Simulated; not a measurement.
# A thicker film of GaN (110) from five thinner ones

In a field along its normal an insulating film takes a dipole p. Written as a length, p/(ε₀AE), it should grow by 1 − 1/ε for each ångström added.

Set-up. Plane waves with PAW datasets (the program's set soft_2), PBE; zincblende films relaxed at a bulk in-plane lattice constant near the measured one, then held in weak fields of both signs with a dipole correction (A is the cell's area, E the outer field).

```tsv
run	distance between the outer atoms (Å)	p/(ε₀AE) (Å)
5 units	6.566	7.537
6 units	8.182	8.898
8 units	11.417	11.603
9 units	13.035	12.955
12 units	17.888	17.018
16 units	24.359	?
```

**Question.** What value belongs in the row marked “?”, and how far can the other rows tell?

A least-squares line through the 5 rows shown has slope 0.8371 and intercept 2.0445; no row lies more than 0.004 Å off it. That slope means ε = 1/(1 − 0.8371) = 6.14. At 24.359 it gives 0.8371 × 24.359 + 2.0445 = 22.435 Å, beyond the rows fitted. Rounding and scatter of the rows alone allow about ±0.010 Å there.

The run itself gives 22.434 Å: a miss of −0.001 Å, or 0.0 % of the value. The length is met to within 1 %, though ε is more sensitive than the length: the two thickest films give ε = 6.13.

Caveats: This is the electronic response alone. A unit is one step of the cut along the normal (a plane, a pair of planes or a cell), and the layers relax along it, away from their bulk spacing where the functional's lattice constant differs from the one held.

Wall times in the study that this comes from, which may hold more runs than are used here (GaN), all on 4 threads of Arm Neoverse V1, shared host:

| run | level | atoms | k-mesh | cutoff | runs | wall time |
| --- | --- | --- | --- | --- | --- | --- |
| relaxation of atoms | PBE | 10 to 32 | 8×6×1 | 420 eV | 12 | 38 s to 10 min each |
| SCF | PBE | 10 to 32 | 8×6×1 | 420 eV | 17 | 14 s to 2.7 min each |
| SCF and DOS | PBE | 32 | 8×6×1 | 420 eV | 1 | 2.3 min |
| SCF and bands | PBE | 2 | 12×12×12 | 420 eV | 1 | 1.2 s |
| align-bands (post-processing) | PBE | 32 | – | – | 2 | 0.08 to 0.09 s each |
| SCF | HSE06 | 2 | 8×8×8 | 420 eV | 1 | 7.2 s |

[Logs are printed without paths, hosts, clocks, repeated set-up lines and the standing remarks that a program may print on its own settings, such as how far it seeks lower states.]
